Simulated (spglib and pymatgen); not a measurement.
## Sr2Cu(OF)2: one structure

```yaml
crystal:
  lattice:
    - [-2.00298, 2.00298, 6.47924]
    - [2.00298, -2.00298, 6.47924]
    - [2.00298, 2.00298, -6.47924]
  atoms:
    - { symbol: Sr, position: [0.36546, 0.36546, 0.00000] }
    - { symbol: Sr, position: [0.63454, 0.63454, 0.00000] }
    - { symbol: Cu, position: [0.00000, 0.00000, 0.00000] }
    - { symbol: O, position: [0.50000, 0.00000, 0.50000] }
    - { symbol: O, position: [0.00000, 0.50000, 0.50000] }
    - { symbol: F, position: [0.75000, 0.25000, 0.50000] }
    - { symbol: F, position: [0.25000, 0.75000, 0.50000] }
```

Question: Give the reciprocal lattice vectors (with 2π) and the volume of the Brillouin zone.

Answer: rows in 1/Å:
```
0.0000  1.5685  0.4849
1.5685  0.0000  0.4849
1.5685  1.5685  0.0000
```

Zone volume 2.386 Å⁻³.

Question: Reduce the Γ-centred 12×12×12 Monkhorst–Pack mesh by symmetry and time reversal: how many points are left?

Answer: 163 of 1728.

The structure is the DFT-relaxed one (GGA, GGA+U or r2SCAN) of Materials Project entry mp-1025280. Worked out with spglib and pymatgen to 0.01 Å.
